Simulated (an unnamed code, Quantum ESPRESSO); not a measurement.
A Quantum ESPRESSO input for a self-consistent single point of YAl2Ge2 (P1, 5 atoms in the cell) (DFT, PBEsol, plane waves, PSlibrary ultrasoft (PBE) pseudopotentials):

```fortran
&control
 calculation = 'scf'
 prefix = 'y(alge)2'
 outdir = './tmp/'
 pseudo_dir = './'
 tprnfor = .true.
 tstress = .true.
/
&system
 ibrav = 0
 nat = 5
 ntyp = 3
 ecutwfc = 45
 ecutrho = 315
 occupations = 'smearing'
 smearing = 'fermi-dirac'
 degauss = 0.0073499
 input_dft = 'pbesol'
/
&electrons
 conv_thr = 1.0d-9
/
ATOMIC_SPECIES
Y     88.9058  Y.pbe-spn-rrkjus_psl.1.0.0.UPF
Al    26.9815  Al.pbe-n-rrkjus_psl.1.0.0.UPF
Ge    72.6300  Ge.pbe-n-rrkjus_psl.1.0.0.UPF
ATOMIC_POSITIONS angstrom
Y    -0.0033051612    0.0190532384    0.0268256541
Al    2.0967145022    1.2130561761    2.2516158886
Al   -0.0084328805    2.4270118457    4.2028285761
Ge    2.1012475405    1.2272878381    4.8173527899
Ge    0.0188242041    2.3969389018    1.6794390912
K_POINTS automatic
5 5 3  0 0 0
CELL_PARAMETERS angstrom
   4.2050430000     0.0000000000     0.0000000000
  -2.1025210000     3.6416740000     0.0000000000
   0.0000000000     0.0000000000     6.4890310000
```

Task: Write the same calculation as an input for the unnamed code.

Result: One input that does it (others would too):

Input for the unnamed code:
```yaml
# Y(AlGe)2
crystal:
  lattice:
    - [4.20504300, 0.00000000, 0.00000000]
    - [-2.10252100, 3.64167400, 0.00000000]
    - [0.00000000, 0.00000000, 6.48903100]
  atoms:
    - { symbol: Y, position: [0.00183000, 0.00523200, 0.00413400] }
    - { symbol: Al, position: [0.66517100, 0.33310400, 0.34698800] }
    - { symbol: Al, position: [0.33122200, 0.66645500, 0.64768200] }
    - { symbol: Ge, position: [0.66820300, 0.33701200, 0.74238400] }
    - { symbol: Ge, position: [0.33357500, 0.65819700, 0.25881200] }
kpoints:
  mp_grid: { grid: [5, 5, 3] }
hamiltonian:
  xc: pbesol
  pseudopotentials: { paw: { folder: ./paw }, kind: paw }
scf:
  occupations: { method: fermi_dirac, width: 0.1 }
output:
  forces: true
  eigenvalues: true
  stress: true
```

Basis, cutoffs, solver keys and any potentials are the target program's own. This input uses DFT, PBEsol, plane waves, PAW files made with PBE.

The starting cell comes from a database of computed structures (which also holds hypothetical and non-ambient phases and stackings), without a prior relaxation at this level. Its atoms were displaced at random from the sites of space group no. 164. For this run, on top of that: lattice scaled by 0.98.
